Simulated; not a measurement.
Computed with PBE0-D3(BJ)/def2-SVP. No frequencies were computed at this level.

Input for the program:
```yaml
crystal:
  periodic: [false, false, false]
  atoms:
    - { symbol: C, position_ang: [-2.173356, -1.791196, 0.105789] }
    - { symbol: O, position_ang: [-0.825798, -1.420462, 0.362005] }
    - { symbol: Ge, position_ang: [0.001102, -0.001078, -0.207745] }
    - { symbol: Br, position_ang: [0.06781, -0.033566, -2.4998] }
    - { symbol: O, position_ang: [-0.844146, 1.419831, 0.32961] }
    - { symbol: C, position_ang: [-0.459963, 2.774059, 0.135191] }
    - { symbol: O, position_ang: [1.622619, 0.019779, 0.419252] }
    - { symbol: C, position_ang: [2.621812, -0.976638, 0.25303] }
    - { symbol: H, position_ang: [-2.314764, -2.757658, 0.58964] }
    - { symbol: H, position_ang: [-2.362065, -1.890064, -0.965626] }
    - { symbol: H, position_ang: [-2.866456, -1.063696, 0.528627] }
    - { symbol: H, position_ang: [0.510139, 2.976345, 0.589396] }
    - { symbol: H, position_ang: [-1.226646, 3.375097, 0.62401] }
    - { symbol: H, position_ang: [-0.421838, 3.026038, -0.926932] }
    - { symbol: H, position_ang: [2.312956, -1.920022, 0.703548] }
    - { symbol: H, position_ang: [3.508224, -0.599094, 0.762812] }
    - { symbol: H, position_ang: [2.850374, -1.137674, -0.802807] }
basis:
  gaussian: { orbitals: def2-svp }
hamiltonian:
  xc: pbe0
  dispersion: d3bj
relax:
  max_steps: 150
```

Output:

```
Functional definition: PBE0
2075 factors; integrals over basis functions are off by at most 3.3e-4 eV
mean field evaluation 1: about -135906.8550 eV, gradient 7.2e1 eV
mean field evaluation 2: about -135894.0837 eV, gradient 1.1e2 eV
mean field evaluation 4: about -135917.2343 eV, gradient 3.7e0 eV
mean field evaluation 8: about -135917.3096 eV, gradient 7.2e-2 eV
mean field evaluation 16: about -135917.3096 eV, gradient 2.0e-5 eV
mean field -135917.30962344 eV, -4994.8690006001 hartree, gradient 2.0e-5 eV, S^2 0.000000; 0 other end points of the search recorded, 0 dependent functions left out
reference -135917.30965986 eV, -4994.8690019386 hartree; 59, 59 occupied and 134, 134 virtual orbitals, 2075 factors
relax step   1: F+E_penalty+E_count = -135917.67787266 eV  Δ(F+E_penalty+E_count) = +0.000e0 eV  max|allowed force component| = 1.017e0 eV/Å  Δτ_max = 0.0000 Å  (27 SCF iters, accepted)
these checks for a lower state are left out or cut short: starts, cluster_reference, orbital_swaps, neighbouring_geometries, increment
2075 factors; integrals over basis functions are off by at most 3.4e-4 eV
mean field -135917.36798225 eV, -4994.8711452468 hartree, gradient 1.5e-5 eV, S^2 0.000000; 0 other end points of the search recorded, 0 dependent functions left out
reference -135917.36801827 eV, -4994.8711465703 hartree; 59, 59 occupied and 134, 134 virtual orbitals, 2075 factors
relax step   2: F+E_penalty+E_count = -135917.73865280 eV  Δ(F+E_penalty+E_count) = -6.078e-2 eV  max|allowed force component| = 4.671e-1 eV/Å  Δτ_max = 0.0482 Å  (29 SCF iters, accepted)
these checks for a lower state are left out or cut short: starts, cluster_reference, orbital_swaps, neighbouring_geometries, increment
2075 factors; integrals over basis functions are off by at most 3.5e-4 eV
mean field -135917.38657019 eV, -4994.8718283408 hartree, gradient 1.3e-5 eV, S^2 0.000000; 0 other end points of the search recorded, 0 dependent functions left out
reference -135917.38660564 eV, -4994.8718296437 hartree; 59, 59 occupied and 134, 134 virtual orbitals, 2075 factors
relax step   3: F+E_penalty+E_count = -135917.76323110 eV  Δ(F+E_penalty+E_count) = -2.458e-2 eV  max|allowed force component| = 1.558e-1 eV/Å  Δτ_max = 0.0797 Å  (29 SCF iters, accepted)
these checks for a lower state are left out or cut short: starts, cluster_reference, orbital_swaps, neighbouring_geometries, increment
2075 factors; integrals over basis functions are off by at most 3.4e-4 eV
mean field evaluation 32: about -135917.3344 eV, gradient 9.7e-3 eV
mean field -135917.38341780 eV, -4994.8717124928 hartree, gradient 1.5e-5 eV, S^2 0.000000; 0 other end points of the search recorded, 0 dependent functions left out
reference -135917.38345314 eV, -4994.8717137915 hartree; 59, 59 occupied and 134, 134 virtual orbitals, 2075 factors
relax step   4: F+E_penalty+E_count = -135917.76107791 eV  Δ(F+E_penalty+E_count) = +2.153e-3 eV  max|allowed force component| = 4.062e-1 eV/Å  Δτ_max = 0.0212 Å  (30 SCF iters, rejected (line search))
these checks for a lower state are left out or cut short: starts, cluster_reference, orbital_swaps, neighbouring_geometries, increment
2075 factors; integrals over basis functions are off by at most 3.4e-4 eV
mean field -135917.38894683 eV, -4994.8719156810 hartree, gradient 1.5e-5 eV, S^2 0.000000; 0 other end points of the search recorded, 0 dependent functions left out
reference -135917.38898228 eV, -4994.8719169834 hartree; 59, 59 occupied and 134, 134 virtual orbitals, 2075 factors
relax step   5: F+E_penalty+E_count = -135917.76598318 eV  Δ(F+E_penalty+E_count) = -2.752e-3 eV  max|allowed force component| = 4.046e-2 eV/Å  Δτ_max = 0.0106 Å  (30 SCF iters, accepted)
these checks for a lower state are left out or cut short: starts, cluster_reference, orbital_swaps, neighbouring_geometries, increment
2075 factors; integrals over basis functions are off by at most 3.5e-4 eV
mean field -135917.38859637 eV, -4994.8719028015 hartree, gradient 1.4e-5 eV, S^2 0.000000; 0 other end points of the search recorded, 0 dependent functions left out
reference -135917.38863174 eV, -4994.8719041014 hartree; 59, 59 occupied and 134, 134 virtual orbitals, 2075 factors
relax step   6: F+E_penalty+E_count = -135917.76702843 eV  Δ(F+E_penalty+E_count) = -1.045e-3 eV  max|allowed force component| = 2.738e-2 eV/Å  Δτ_max = 0.0246 Å  (29 SCF iters, accepted)
these checks for a lower state are left out or cut short: starts, cluster_reference, orbital_swaps, neighbouring_geometries, increment
2075 factors; integrals over basis functions are off by at most 3.5e-4 eV
mean field -135917.38835351 eV, -4994.8718938768 hartree, gradient 1.4e-5 eV, S^2 0.000000; 0 other end points of the search recorded, 0 dependent functions left out
reference -135917.38838884 eV, -4994.8718951750 hartree; 59, 59 occupied and 134, 134 virtual orbitals, 2075 factors
relax step   7: F+E_penalty+E_count = -135917.76743968 eV  Δ(F+E_penalty+E_count) = -4.112e-4 eV  max|allowed force component| = 1.285e-2 eV/Å  Δτ_max = 0.0201 Å  (29 SCF iters, accepted)
these checks for a lower state are left out or cut short: starts, cluster_reference, orbital_swaps, neighbouring_geometries, increment
2075 factors; integrals over basis functions are off by at most 3.5e-4 eV
mean field evaluation 64: about -135917.3886 eV, gradient 1.4e-5 eV
mean field -135917.38856483 eV, -4994.8719016426 hartree, gradient 1.4e-5 eV, S^2 0.000000; 0 other end points of the search recorded, 0 dependent functions left out
reference -135917.38860015 eV, -4994.8719029405 hartree; 59, 59 occupied and 134, 134 virtual orbitals, 2075 factors
relax step   8: F+E_penalty+E_count = -135917.76762767 eV  Δ(F+E_penalty+E_count) = -1.880e-4 eV  max|allowed force component| = 2.115e-2 eV/Å  Δτ_max = 0.0158 Å  (30 SCF iters, accepted)
these checks for a lower state are left out or cut short: starts, cluster_reference, orbital_swaps, neighbouring_geometries, increment
2075 factors; integrals over basis functions are off by at most 3.5e-4 eV
mean field -135917.38871263 eV, -4994.8719070742 hartree, gradient 6.9e-6 eV, S^2 0.000000; 0 other end points of the search recorded, 0 dependent functions left out
reference -135917.38874793 eV, -4994.8719083715 hartree; 59, 59 occupied and 134, 134 virtual orbitals, 2075 factors
relax step   9: F+E_penalty+E_count = -135917.76769156 eV  Δ(F+E_penalty+E_count) = -6.389e-5 eV  max|allowed force component| = 5.630e-3 eV/Å  Δτ_max = 0.0080 Å  (24 SCF iters, accepted)
2075 factors; integrals over basis functions are off by at most 3.5e-4 eV
mean field -135917.38871263 eV, -4994.8719070742 hartree, gradient 6.9e-6 eV, S^2 0.000000; 1 other end points of the search recorded, 0 dependent functions left out
reference -135917.38874793 eV, -4994.8719083715 hartree; 59, 59 occupied and 134, 134 virtual orbitals, 2075 factors
Total energy: -135917.76772686 eV, -4994.8858355903 hartree
Atom 0 at    -2.118107    -1.764658     0.089804 Å, force     0.003751     0.002984     0.002200 eV/Å
Atom 1 at    -0.813102    -1.434745     0.505579 Å, force     0.000110     0.000669     0.001133 eV/Å
Atom 2 at    -0.001178     0.000061    -0.071794 Å, force     0.000072    -0.000168    -0.002494 eV/Å
Atom 3 at     0.068780    -0.018226    -2.378175 Å, force     0.000125     0.000508    -0.003491 eV/Å
Atom 4 at    -0.866435     1.412625     0.482728 Å, force     0.002768     0.001297     0.000554 eV/Å
Atom 5 at    -0.468083     2.713083     0.114829 Å, force    -0.001311    -0.005630     0.002403 eV/Å
Atom 6 at     1.623674     0.036994     0.568534 Å, force    -0.000694    -0.001778     0.000519 eV/Å
Atom 7 at     2.574744    -0.945313     0.228880 Å, force    -0.004728     0.002511     0.001974 eV/Å
Atom 8 at    -2.373363    -2.739825     0.530002 Å, force    -0.000656     0.000183    -0.000828 eV/Å
Atom 9 at    -2.192808    -1.851326    -1.008796 Å, force    -0.001025    -0.000280     0.000271 eV/Å
Atom 10 at    -2.857615    -1.021759     0.434328 Å, force    -0.000932    -0.001143    -0.000397 eV/Å
Atom 11 at     0.530791     2.963130     0.511347 Å, force    -0.001288     0.001372    -0.000494 eV/Å
Atom 12 at    -1.197434     3.419129     0.538433 Å, force     0.000423    -0.000135    -0.001387 eV/Å
Atom 13 at    -0.454446     2.846529    -0.981556 Å, force     0.000630     0.001001     0.000725 eV/Å
Atom 14 at     2.283138    -1.942949     0.599257 Å, force     0.001700     0.000054    -0.000427 eV/Å
Atom 15 at     3.528673    -0.664633     0.699110 Å, force     0.000320    -0.000611    -0.000941 eV/Å
Atom 16 at     2.732775    -1.008115    -0.862509 Å, force     0.000735    -0.000834     0.000680 eV/Å
Dipole moment:     0.005012    -0.001692    -0.103027 e Å
```

Cost: roughly 5 core-minutes.
